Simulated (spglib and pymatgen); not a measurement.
Tl$_{2}$Rh$_{3}$S$_{2}$ in R-3m

Space group R-3m, hexagonal axes (No. 166); a = 5.6958 Å, b = 5.6958 Å, c = 14.0946 Å, α = 90.00°, β = 90.00°, γ = 120.00°

```csv
atom,site,symmetry,x,y,z
Tl,3a,-3m,0.0000,0.0000,0.0000
Tl,3b,-3m,0.0000,0.0000,0.5000
Rh,9d,.2/m,0.5000,0.5000,0.5000
S,6c,3m,0.0000,0.0000,0.2803
```

In the conventional cell, repeated periodically, the S atom at (0.0000, 0.0000, 0.2803) of the first cell is removed; no atom relaxes.

### Question
Give the symmetry of the changed crystal and its independent sites.

### Answer
Trigonal, point group 3m (order 6, from 12), Pearson symbol hP20. Sites in one of the equivalent settings:

Space group P3m1 (No. 156); a = b = 5.6958 Å, c = 14.0946 Å, α = β = 90.00°, γ = 120.00°

| atom | site | symmetry | x | y | z |
|---|---|---|---|---|---|
| Tl | 1a | 3m. | 0.0000 | 0.0000 | 0.0000 |
| Tl | 1c | 3m. | 0.6667 | 0.3333 | 0.8333 |
| Rh | 3d | .m. | 0.1667 | 0.8333 | 0.8333 |
| S | 1a | 3m. | 0.0000 | 0.0000 | 0.7197 |
| S | 1b | 3m. | 0.3333 | 0.6667 | 0.9469 |
| Tl | 1c | 3m. | 0.6667 | 0.3333 | 0.3333 |
| Tl | 1b | 3m. | 0.3333 | 0.6667 | 0.1667 |
| Rh | 3d | .m. | 0.3333 | 0.1667 | 0.1667 |
| S | 1c | 3m. | 0.6667 | 0.3333 | 0.0531 |
| Tl | 1b | 3m. | 0.3333 | 0.6667 | 0.6667 |
| Tl | 1a | 3m. | 0.0000 | 0.0000 | 0.5000 |
| Rh | 3d | .m. | 0.5000 | 0.5000 | 0.5000 |
| S | 1b | 3m. | 0.3333 | 0.6667 | 0.3864 |
| S | 1c | 3m. | 0.6667 | 0.3333 | 0.6136 |

The structure is the DFT-relaxed one (GGA, GGA+U or r2SCAN) of Materials Project entry mp-1077922. Worked out with spglib and pymatgen to 0.01 Å.
